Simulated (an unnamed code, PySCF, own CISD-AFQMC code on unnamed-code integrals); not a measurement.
H3AlB, SMILES `[BH2][AlH-]` (triplet; the order of the spin states depends on the level) (charge -1, multiplicity 3). This triplet lies 0.14 eV above the relaxed singlet at the level B3LYP-D3(BJ)/def2-TZVPD (PySCF); other levels give the other order.

Cartesian coordinates (Å):
SMILES: [BH2][AlH-]
```xyz
5

B     -0.7968    -0.0956     0.0321
Al     1.2111    -0.5645     0.1377
H     -1.6878    -0.8842     0.2371
H     -1.1476     1.0287    -0.2560
H      2.4211     0.5156    -0.1509
```
Charge -1, spin multiplicity 3.

Frozen-core energies in aug-cc-pVDZ from the unnamed code at a geometry from B3LYP-D3(BJ)/def2-TZVPD; the HF reference has <S^2> = 2.01 and the T1 diagnostic is 0.025.

| level | energy (Ha) |
|---|---|
| HF | -268.28471 |
| MP2 | -268.44176 |
| CCSD | -268.47779 |
| CCSD(T) | -268.48450 |

Question: Estimate the energies of CCSDT, phaseless AFQMC, CISD trial (own CISD-AFQMC code on the unnamed code integrals; ±0.15 mHa) and CCSDT(Q), and give each level's difference from CCSDT(Q).

Answer: 
| level | energy (Ha) | difference from CCSDT(Q) (mHa) |
|---|---|---|
| MP2 | -268.44176 | 44.59 |
| CCSD | -268.47779 | 8.56 |
| CCSD(T) | -268.48450 | 1.85 |
| CCSDT | -268.48598 | 0.37 |
| phaseless AFQMC, CISD trial (own CISD-AFQMC code on the unnamed code integrals; ±0.15 mHa) | -268.48581 | 0.54 |
| CCSDT(Q) | -268.48635 | 0.00 |
